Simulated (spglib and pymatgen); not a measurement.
```yaml
crystal:
  lattice:
    - [5.27991, 0.00000, 0.00000]
    - [0.00000, 5.59982, 0.00000]
    - [-5.22616, 0.00000, 7.57926]
  atoms:
    - { symbol: Y, position: [0.22961, 0.92928, 0.24871] }
    - { symbol: Y, position: [0.77039, 0.07072, 0.75129] }
    - { symbol: Y, position: [0.77039, 0.42928, 0.25129] }
    - { symbol: Y, position: [0.22961, 0.57072, 0.74871] }
    - { symbol: Mn, position: [0.50000, 0.50000, 0.50000] }
    - { symbol: Mn, position: [0.50000, 0.00000, 0.00000] }
    - { symbol: Ni, position: [0.00000, 0.50000, 0.00000] }
    - { symbol: Ni, position: [0.00000, 0.00000, 0.50000] }
    - { symbol: O, position: [0.14947, 0.68806, 0.44745] }
    - { symbol: O, position: [0.85053, 0.31194, 0.55255] }
    - { symbol: O, position: [0.85053, 0.18806, 0.05255] }
    - { symbol: O, position: [0.14947, 0.81194, 0.94745] }
    - { symbol: O, position: [0.74106, 0.70726, 0.05752] }
    - { symbol: O, position: [0.25894, 0.29274, 0.94248] }
    - { symbol: O, position: [0.25894, 0.20726, 0.44248] }
    - { symbol: O, position: [0.74106, 0.79274, 0.55752] }
    - { symbol: O, position: [0.36569, 0.96276, 0.75762] }
    - { symbol: O, position: [0.63431, 0.03724, 0.24238] }
    - { symbol: O, position: [0.63431, 0.46276, 0.74238] }
    - { symbol: O, position: [0.36569, 0.53724, 0.25762] }
```

Q: Convert this structure to an XYZ file.

A: 
```xyz
20
Lattice="5.2799 0.0000 0.0000 0.0000 5.5998 0.0000 -5.2262 0.0000 7.5793" Properties=species:S:1:pos:R:3 pbc="T T T"
Y     -0.0875     5.2038     1.8850
Y      0.1412     0.3960     5.6942
Y      2.7543     2.4039     1.9046
Y     -2.7006     3.1959     5.6747
Mn     0.0269     2.7999     3.7896
Mn     2.6400     0.0000     0.0000
Ni     0.0000     2.7999     0.0000
Ni    -2.6131     0.0000     3.7896
O     -1.5493     3.8530     3.3913
O      1.6030     1.7468     4.1879
O      4.2161     1.0531     0.3983
O     -4.1623     4.5467     7.1810
O      3.6121     3.9605     0.4360
O     -3.5584     1.6393     7.1433
O     -0.9453     1.1606     3.3537
O      0.9990     4.4392     4.2256
O     -2.0286     5.3913     5.7422
O      2.0824     0.2085     1.8371
O     -0.5307     2.5914     5.6267
O      0.5844     3.0084     1.9526
```

Coordinates from mp-19192 of the Materials Project (computed, not measured). Analysis: spglib and pymatgen, 0.01 Å.
